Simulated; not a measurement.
## Ba3PN (model cell, started as antiperovskite): a soft mode frozen in

Which phase does Ba3PN (model cell, started as antiperovskite) fall into along its unstable mode, and how much energy does it gain?

Program: an electronic-structure code. Level of theory: DFT PBEsol, scalar-relativistic, plane waves, PAW; PAW set soft_1. Results are calculated unless marked as measured.

This is a report of a sequence of runs, with most program output left out.

The structure was built from a prototype and need not be the compound's stable phase.

**1. Set-up**

Symmetry: Pm-3m, No. 221, cubic system. Conventional cell: a = 5.312 Å, b = 5.312 Å, c = 5.312 Å, α = 90.00°, β = 90.00°, γ = 90.00°. Nearest to P lie 12 Ba at 3.76 Å. Nearest to N lie 6 Ba at 2.66 Å. Ba has 2 N at 2.66 Å and 8 Ba at 3.76 Å and 4 P at 3.76 Å nearest. Farther neighbours and most contacts between anions are not listed.

**2. Phonons on a q mesh**

The cell comes from relaxations at this level that are not shown. Stability and thermal properties need the whole zone. Linear response on a 2×2×2 q mesh gives force constants as far as a supercell of that size would.

File input.yaml:

```yaml
crystal:
  lattice:
    - [5.3115276496, 0.0, 0.0]
    - [0.0, 5.3115276496, 0.0]
    - [0.0, 0.0, 5.3115276496]
  atoms:
    - { symbol: P, position: [0.0, 0.0, 0.0] }
    - { symbol: "N", position: [0.5, 0.5, 0.5] }
    - { symbol: Ba, position: [0.5, 0.5, 0.0] }
    - { symbol: Ba, position: [0.5, 0.0, 0.5] }
    - { symbol: Ba, position: [0.0, 0.5, 0.5] }
kpoints:
  mp_grid: { grid: [8, 8, 8] }
hamiltonian:
  xc: pbesol
  pseudopotentials: { kind: paw, paw: { folder: soft_1 }, xc_functional: pbe }
scf:
  occupations: { method: methfessel_paxton, width: 0.2 }
output:
  eigenvalues: true
phonons:
  method: dfpt
  qmesh: [2, 2, 2]
  temperatures: { t_max: 1000, t_step: 50 }
  qpath:
    path:
      - [[0.0, 0.0, 0.0], [0.0, 0.5, 0.0], [0.5, 0.5, 0.0], [0.0, 0.0, 0.0], [0.5, 0.5, 0.5], [0.0, 0.5, 0.0]]
      - [[0.5, 0.5, 0.5], [0.5, 0.5, 0.0]]
    npoints: 10
```

Launch:

```sh
> dft run input.yaml --threads 4 --pin off --max-ram 16384MiB --backend cpu --events-out ev --progress --plain --runs-dir out
```

Wall time 4 min (4 threads of Arm Neoverse V2, shared host); peak memory 1.6 GiB.

This step gave:

```yaml
volume_per_atom: 29.97 Å³
gap_on_the_k_mesh: 0 eV
sum_rule_residual_before_enforcement: 3.70e-5 eV/Å²
lowest_frequency_on_the_path: -226.6 cm⁻¹
point_group: m-3m
highest_frequency_on_the_path_or_at_a_solved_wavevector: 375.9 cm⁻¹
highest_optical_mode_at_the_zone_centre_no_lo_to_term: 124.5 cm⁻¹
lowest_optical_zone_centre_mode: -226.6 cm⁻¹
lowest_mode_on_the_q_mesh_acoustic_modes_at_gamma_apart: -226.6 cm⁻¹
```

Frequencies (cm⁻¹) solved at each irreducible wavevector; negative means imaginary. Frequencies by wavevector, by row:

| q in reciprocal lattice units | star | mode 1 | mode 2 | mode 3 | mode 4 | mode 13 | mode 14 | mode 15 |
| --- | --- | --- | --- | --- | --- | --- | --- | --- |
| 0 0 0 | 1 | -226.6 | -226.6 | -226.6 | -59.3 | 124.5 | 124.5 | 124.5 |
| 0 0 -0.5 | 3 | -118.3 | -118.3 | -31.5 | 10.2 | 113.2 | 162.1 | 353.6 |
| 0 -0.5 -0.5 | 3 | -52.8 | -30.3 | -30.3 | 25.8 | 161.9 | 351.8 | 351.8 |
| -0.5 -0.5 -0.5 | 1 | -52.7 | -52.7 | -52.7 | 33.5 | 375.9 | 375.9 | 375.9 |

Interpolated from a 2×2×2 q mesh. The phonon branches at the labelled points (cm⁻¹):

| point | branch 1 | branch 2 | branch 3 | branch 4 | branch 12 | branch 13 | branch 14 | branch 15 |
| --- | --- | --- | --- | --- | --- | --- | --- | --- |
| Γ | -227 | -227 | -227 | -59 | 34 | 124 | 124 | 124 |
| halfway | -179 | -179 | -49 | -49 | 120 | 120 | 138 | 196 |
| X | -118 | -118 | -32 | 10 | 113 | 113 | 162 | 354 |
| halfway | -60 | -51 | -45 | 21 | 125 | 154 | 245 | 352 |
| M | -53 | -30 | -30 | 26 | 152 | 162 | 352 | 352 |
| halfway | -123 | -55 | -40 | -38 | 119 | 143 | 220 | 224 |
| Γ | -227 | -227 | -227 | -59 | 34 | 124 | 124 | 124 |
| halfway | -55 | -41 | -41 | 26 | 152 | 243 | 243 | 246 |
| R | -53 | -53 | -53 | 34 | 179 | 376 | 376 | 376 |
| halfway | -53 | -46 | -32 | 11 | 162 | 263 | 268 | 358 |
| X | -118 | -118 | -32 | 10 | 113 | 113 | 162 | 354 |
| jump to R | -53 | -53 | -53 | 34 | 179 | 376 | 376 | 376 |
| halfway | -53 | -44 | -44 | 34 | 171 | 286 | 364 | 364 |
| M | -53 | -30 | -30 | 26 | 152 | 162 | 352 | 352 |

Symmetry leaves 4 wavevectors to solve. The lowest mode among them, the acoustic zeros apart, lies at Γ and is imaginary, 226.6i cm⁻¹, so the energy falls along it.

**3. The mode frozen in, largest atomic shift 0 Å**

The mode followed lies at Γ with frequency 226.6i cm⁻¹ and is 3-fold degenerate, the softest among the wavevectors solved. At small amplitude the distorted cell has space group no. 38 by a symmetry search on the positions. The undistorted cell that holds it gives the zero of energy on the same k mesh.

input.yaml, the sections that differ from step 2:

```yaml
output:
  forces: true
  stress: true
  eigenvalues: true
# crystal, kpoints, hamiltonian, scf: as in step 2
# phonons: removed
```

It took 2.7 s on 4 threads; peak memory 0.5 GiB.

This step gave:

* pressure: -0.009146 GPa
* energy from the undistorted cell: 0 meV/atom

The run ends at a pressure of -0.01 GPa.

**4. The mode frozen in, largest atomic shift 0.22 Å**

The atoms are moved along the unstable eigenvector, the largest shift by 0.22 Å, with the cell fixed.

input.yaml, the sections that differ from step 3:

```yaml
crystal:
  lattice:
    - [5.3115276496, 0.0, 0.0]
    - [0.0, 5.3115276496, 0.0]
    - [0.0, 0.0, 5.3115276496]
  atoms:
    - { symbol: P, position: [0.0, 0.0015538858, 0.0015538858] }
    - { symbol: "N", position: [0.5, 0.5292879002, 0.5292879002] }
    - { symbol: Ba, position: [0.5, 0.4985604218, -0.000458609] }
    - { symbol: Ba, position: [0.5, -0.000458609, 0.4985604218] }
    - { symbol: Ba, position: [0.0, 0.4985604218, 0.4985604218] }
# kpoints, hamiltonian, scf, output: as in step 3
```

It took 12 s on 4 threads; peak memory 0.65 GiB.

This step gave:

* pressure: -0.2297 GPa
* energy from the undistorted cell: -7.499 meV/atom

The energy, extrapolated to zero smearing, is -7.50 meV/atom against the undistorted cell.

The run ends at a pressure of -0.23 GPa, with forces up to 0.15 eV/Å.

**5. Energy along the mode, all amplitudes (two of the runs are shown above)**

An imaginary frequency means negative curvature, so the energy should fall and then rise again as anharmonic terms take over.

Numbers from this step:

| Item | Value |
| --- | --- |
| depth at the lowest point sampled | 7.499 meV/atom |
| largest atomic shift at that point | 0.22 Å |

Table of energy from the parent by largest atomic shift:

| largest atomic shift (Å) | energy from the parent (meV/atom) |
| --- | --- |
| 0.000 | 0 |
| 0.040 | -0.446 |
| 0.080 | -1.69 |
| 0.140 | -4.42 |
| 0.220 | -7.50 |
| 0.320 | -7.15 |
| 0.450 | 5.49 |

Displacement at unit largest shift by atom:

| atom | x (Å) | y (Å) | z (Å) | size |
| --- | --- | --- | --- | --- |
| P1 | 0.000 | 0.038 | 0.038 | 0.054 |
| N2 | 0.000 | 0.707 | 0.707 | 1.000 |
| Ba3 | 0.000 | -0.035 | -0.011 | 0.037 |
| Ba4 | 0.000 | -0.011 | -0.035 | 0.037 |
| Ba5 | 0.000 | -0.035 | -0.035 | 0.049 |

The lowest of the steps tried is at 0.22 Å, 7.50 meV/atom below the parent; the bottom of the well need not coincide with a step.

**6. Relaxation from the frozen mode**

Starting from the lowest point found, all atoms and the cell are let go, so that strain and other modes of the same symmetry can join in.

input.yaml: that of step 4 with these lines changed.

```diff
@@ -22 +22,10 @@
   eigenvalues: true
+  write_density: true
+  write_potential: true
+  elf: true
+  volumetric_format: npy
+relax:
+  adjacent_minimum: "off"
+  f_tol: 0.002
+  max_steps: 120
+  cell: { stress_tol: 0.03 }
```

Elapsed: 2.8 min, on 4 threads; peak memory 0.72 GiB.

Step by step:

| step | energy less that of the first step (eV) | largest force component (eV/Å) | pressure (GPa) | volume (Å³) |
| --- | --- | --- | --- | --- |
| 1 | 0.0000 | 0.1175 | -0.23 | 149.85 |
| 2 | 0.1065 | 0.9187 | -1.24 | 148.07 |
| 3 | -0.0215 | 0.1250 | -0.18 | 148.52 |
| 4 | -0.0375 | 0.2311 | -0.18 | 147.59 |
| 5 | -0.0632 | 0.2682 | 0.13 | 145.51 |
| 6 | -0.0795 | 0.1311 | 0.16 | 146.28 |
| 7 | -0.0918 | 0.0220 | 0.12 | 147.93 |
| 8 | -0.0928 | 0.0131 | -0.02 | 148.57 |
| 9 | -0.0929 | 0.0113 | 0.06 | 148.56 |
| 10 | -0.0929 | 0.0124 | 0.00 | 148.79 |
| 11 | -0.0929 | 0.0023 | 0.00 | 148.80 |
| 12 | -0.0929 | 0.0010 | 0.00 | 148.82 |
| 13* | -0.0939 | 0.0005 | 0.00 | 148.82 |
| 14 | -0.0939 | 0.0014 | 0.00 | 148.83 |
| 15* | -0.0939 | 0.0014 | 0.00 | 148.83 |

Relaxation steps marked * repeat the geometry before them on a plane-wave basis chosen anew for their cell, so energy and pressure can jump there. Relaxation step 2 was tried and not accepted.

Forces are held to the 4 operations that the run works with; a distortion that breaks them can't arise in this run.

| conventional cell, symmetrised | before | after | change |
| --- | --- | --- | --- |
| a (Å) | 5.312 | 5.081 | -4.3 % |
| b (Å) | 7.512 | 7.433 | -1.0 % |
| c (Å) | 7.512 | 7.881 | +4.9 % |
| volume (Å³/atom) | 29.97 | 29.77 | -0.7 % |

The atoms that moved most (Å, as changes of fractional coordinates times the final cell):

| atom | dx | dy | dz | length |
| --- | --- | --- | --- | --- |
| P1 | 0.000 | 0.210 | 0.210 | 0.297 |
| Ba5 | 0.000 | -0.170 | -0.170 | 0.241 |
| N2 | 0.000 | 0.068 | 0.068 | 0.096 |
| Ba4 | 0.000 | -0.029 | -0.078 | 0.083 |
| Ba3 | 0.000 | -0.078 | -0.029 | 0.083 |

The relaxed structure:

```xyz
5
Lattice="5.0810 0.0000 0.0000 0.0000 5.4144 0.1583 0.0000 0.1583 5.4144" Properties=species:S:1:pos:R:3 pbc="T T T"
P     0.0000    0.2186    0.2186
N     2.5405    3.0173    3.0173
Ba    2.5405    2.6213    0.0471
Ba    2.5405    0.0471    2.6213
Ba    0.0000    2.6080    2.6080
```

This step gave:

- pressure: -0.001394 GPa
- volume per atom: 29.77 Å³
- gap on the k-mesh: 0.5016 eV

Electrostatic potential energy in the bc plane at fractional x = 0.500, with atoms of N and Ba within 0.2 Å of it. With pseudopotentials it is smooth inside the atoms' cores, unlike the true potential.

Ten even steps from '0' (-57 eV) to '9' (11 eV), each cell a mean:
```
999974100379999
999986423589999
999998777899999
899999999999998
678999977899876
137899832589742
015899831388620
014899965799620
236899999999852
678999999999986
899999889999999
999987656899999
999985212589999
999973000379999
```
Columns run along b (5.4 Å; values clipped at the 3rd and 97th percentile), rows up along c (5.4 Å). Atoms in or near the plane, at fractional coordinates: N at (0.54, 0.54), Ba at (0.48, 0.99), Ba at (0.99, 0.48).

ELF in the bc plane at fractional x = 0.500, with atoms of N and Ba within 0.2 Å of it. It is the smooth field of the valence electrons, not physical close to the nuclei.

Values, 14 rows by 15 columns, each cell a mean:
```
0.09 0.06 0.04 0.23 0.72 0.84 0.39 0.05 0.28 0.81 0.78 0.35 0.05 0.04 0.08
0.05 0.04 0.03 0.11 0.50 0.82 0.83 0.69 0.76 0.79 0.56 0.17 0.03 0.03 0.04
0.06 0.04 0.03 0.04 0.14 0.36 0.51 0.53 0.48 0.36 0.18 0.06 0.03 0.03 0.06
0.48 0.31 0.11 0.05 0.11 0.19 0.25 0.31 0.35 0.35 0.29 0.14 0.09 0.27 0.48
0.85 0.77 0.46 0.14 0.22 0.54 0.72 0.77 0.78 0.78 0.62 0.26 0.31 0.71 0.85
0.61 0.82 0.75 0.32 0.23 0.64 0.83 0.63 0.40 0.71 0.69 0.30 0.51 0.81 0.67
0.02 0.48 0.82 0.50 0.20 0.57 0.81 0.54 0.20 0.63 0.68 0.31 0.58 0.65 0.08
0.02 0.46 0.84 0.57 0.18 0.42 0.76 0.80 0.76 0.81 0.63 0.27 0.61 0.71 0.12
0.63 0.82 0.83 0.49 0.13 0.23 0.50 0.68 0.76 0.75 0.51 0.21 0.53 0.85 0.75
0.83 0.79 0.60 0.23 0.07 0.09 0.15 0.21 0.29 0.35 0.27 0.12 0.27 0.68 0.82
0.39 0.30 0.14 0.05 0.10 0.28 0.42 0.41 0.30 0.17 0.09 0.05 0.06 0.18 0.34
0.05 0.04 0.03 0.08 0.40 0.75 0.84 0.83 0.79 0.61 0.27 0.06 0.02 0.03 0.05
0.06 0.05 0.04 0.20 0.66 0.85 0.69 0.46 0.70 0.84 0.64 0.20 0.04 0.04 0.06
0.10 0.06 0.05 0.27 0.74 0.79 0.20 0.01 0.19 0.79 0.79 0.35 0.05 0.05 0.09
```
Columns run along b (5.4 Å), rows up along c (5.4 Å). Atoms in or near the plane, at fractional coordinates: N at (0.54, 0.54), Ba at (0.48, 0.99), Ba at (0.99, 0.48).

Valence density in the bc plane at fractional x = 0.500, with atoms of N and Ba within 0.2 Å of it. It is the smooth field of the valence electrons, not physical close to the nuclei.

Ten even steps from '_' (0.0 e/Å³) to '@' (3.4 e/Å³), each cell a mean:
```
________..----..::--..________
__________::------::..________
____________..::....__________
______________....____________
::..________..--==::..____..::
----::______--%%@@**::....----
..----..____--%%@@##::..::--::
..----..____..==**==....::--::
----::________......____..----
::..______________________..::
______________________________
__________..::::::..__________
________..--------::..________
________..--::..::--..________
```
Columns run along b (5.4 Å), rows up along c (5.4 Å). Atoms in or near the plane, at fractional coordinates: N at (0.54, 0.54), Ba at (0.48, 0.99), Ba at (0.99, 0.48).

The distorted start has space group Amm2; the relaxation ends in Amm2.

**7. The new phase in its own primitive cell**

The relaxed structure is symmetrised, reduced to its primitive cell and relaxed tightly, as its phonons need.

File input.yaml:

```yaml
crystal:
  lattice:
    - [5.0809660061, 0.0, 0.0]
    - [0.0, 3.7166581139, 3.9404986023]
    - [0.0, -3.7166581139, 3.9404986023]
  atoms:
    - { symbol: P, position: [0.0, 0.0392266032, 0.0392266032] }
    - { symbol: "N", position: [0.5, 0.5414388535, 0.5414388535] }
    - { symbol: Ba, position: [0.5, 0.4843006585, 0.9945426639] }
    - { symbol: Ba, position: [0.5, 0.9945426639, 0.4843006585] }
    - { symbol: Ba, position: [0.0, 0.4679952415, 0.4679952415] }
kpoints:
  mp_grid: { grid: [6, 6, 6] }
hamiltonian:
  xc: pbesol
  pseudopotentials: { kind: paw, paw: { folder: soft_1 }, xc_functional: pbe }
scf:
  occupations: { method: fixed }
output:
  forces: true
  stress: true
  eigenvalues: true
relax:
  adjacent_minimum: "off"
  f_tol: 0.001
  max_steps: 60
  cell: { stress_tol: 0.01 }
```

The job ended after 24 s (4 threads; peak memory 0.53 GiB; 95 s of CPU time).

Little changed from the start: no atom moved by 0.005 Å and no cell edge by 0.1 %.

This step gave:

| Quantity | Value |
| --- | --- |
| pressure | -3.93e-4 GPa |
| gap on the k-mesh | 0.5049 eV |
| volume per atom | 29.76 Å³ |
| direct gap on mesh | 0.5049 eV |

The largest force component left is 0.80 meV/Å and the pressure is 0.000 GPa, within the tolerances set. The cell now holds 29.76 Å³/atom.

(Part 1 of 2 ends here.)

[Logs are printed without paths, hosts, clocks, repeated set-up lines and the standing remarks that a program may print on its own settings, such as how far it seeks lower states.]

[Hosts, paths, dates, database ids (printed as entryN), source tags and the programs' standing remarks are cut or masked in the printed files.]
